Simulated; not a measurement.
Input for the program: R-PBE0/def2-TZVPPD on C2H3N (SMILES CC#N) with ghost functions, monomers drawn apart or pushed together. Files ending in .json are basis or fitting sets from the Basis Set Exchange.

Input for the program:
```yaml
crystal:
  periodic: [false, false, false]
  atoms:
    - {symbol: C, position_ang: [-0.51670359, 0.88930881, 0.12328223]}
    - {symbol: C, position_ang: [-0.67394099, -0.51083012, 0.47996037]}
    - {symbol: N, position_ang: [-0.79563798, -1.61503025, 0.77600419]}
    - {symbol: H, position_ang: [-0.27109626, 1.46462915, 1.01663131]}
    - {symbol: H, position_ang: [0.28544163, 1.00456342, -0.60607065]}
    - {symbol: H, position_ang: [-1.44185687, 1.27477815, -0.30576215]}
basis:
  gaussian:
    orbitals: def2-TZVPPD.json
    ghost_atoms:
      - {symbol: As, position_ang: [-0.06924262, -0.14687350, 3.58380470]}
      - {symbol: H, position_ang: [0.22050221, 0.02797730, 5.07154573]}
      - {symbol: H, position_ang: [0.83874222, -1.36171630, 3.47235490]}
      - {symbol: H, position_ang: [-1.30001823, -1.00073918, 3.84718988]}
hamiltonian:
  xc: {name: PBE0}
scf: {lower_state_search: off}
```

Output:

```
Functional definition: PBE0
[...]
these checks for a lower state are left out or cut short: stability, starts, cluster_reference, orbital_swaps, neighbouring_geometries, increment
integrals: 0.19 GiB planned
1259 factors; their error is unknown
mean field: 1.57 GiB planned
mean field evaluation 1: about -3604.2985 eV, gradient 4.9e1 eV
mean field evaluation 2: about -3601.5715 eV, gradient 6.0e1 eV
mean field evaluation 4: about -3609.3870 eV, gradient 1.7e0 eV
mean field evaluation 8: about -3609.3931 eV, gradient 2.4e-2 eV
mean field evaluation 16: about -3609.3919 eV, gradient 5.1e-6 eV
mean field -3609.39194807 eV, -132.6427075579 hartree, gradient 5.1e-6 eV, S^2 0.000000; 0 other end points of the search recorded, 0 dependent functions left out
reference -3609.39197661 eV, -132.6427086065 hartree; 11, 11 occupied and 256, 256 virtual orbitals, 1259 factors
Total energy: -3609.39197661 eV, -132.6427086065 hartree
Checks for a lower state left out: stability, starts, cluster_reference, orbital_swaps, neighbouring_geometries, increment
```

The run converged.

Cost: around 5 core-seconds (rough).
